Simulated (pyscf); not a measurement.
PySCF, gas phase, ωB97X-D3(BJ)/def2-SVP geometries.

Q: Estimate by transition-state theory the rate constant of HO–SiH₂–O–SiH₃ (SMILES O[SiH2]O[SiH3]) + Br–B(Br)–Br (SMILES BrB(Br)Br) → H₃Si–O–SiH₂–O–B(Br)–Br (SMILES [SiH3]O[SiH2]OB(Br)Br) + HBr (SMILES Br) (singlet surface; H–O, B–Br broken, B–O, Br–H formed) at 600 K, with ωB97M-D3(BJ)/def2-TZVP energies (ideal gas, 1 atm, RRHO with modes under 100 cm⁻¹ raised to 100, one conformer, R ln 2 for chiral ones without a mode under 150 cm⁻¹; no tunnelling).

A: The electronic barrier is 7.0 kcal/mol and the thermal terms add +24.5, so ΔG‡ = 31.5 kcal/mol. With k_BT/h = 1.25e+13 s⁻¹ and RT = 1.192 kcal/mol, and a volume of 8.18e-20 cm³ per molecule at 1 atm, k = 3.5e-18 cm³ molecule⁻¹ s⁻¹. Wigner's tunnelling factor for 1207i cm⁻¹ would be 1.35. A shift of 1 kcal/mol in the barrier changes k by a factor 2.3. On the reactant side the descent ends in an adduct with a B–O contact (not fully relaxed), 14.1 kcal/mol under the separated species and 19.9 kcal/mol under the saddle at ωB97X-D3(BJ)/def2-TZVP. What is counted as formed (B–O) is already present as a longer contact in the reactant adduct; forming that adduct is a step of its own. This is the saddle that the search found; another between the same sides may lie lower. Elements up to Kr have no core potential and no relativistic terms here.
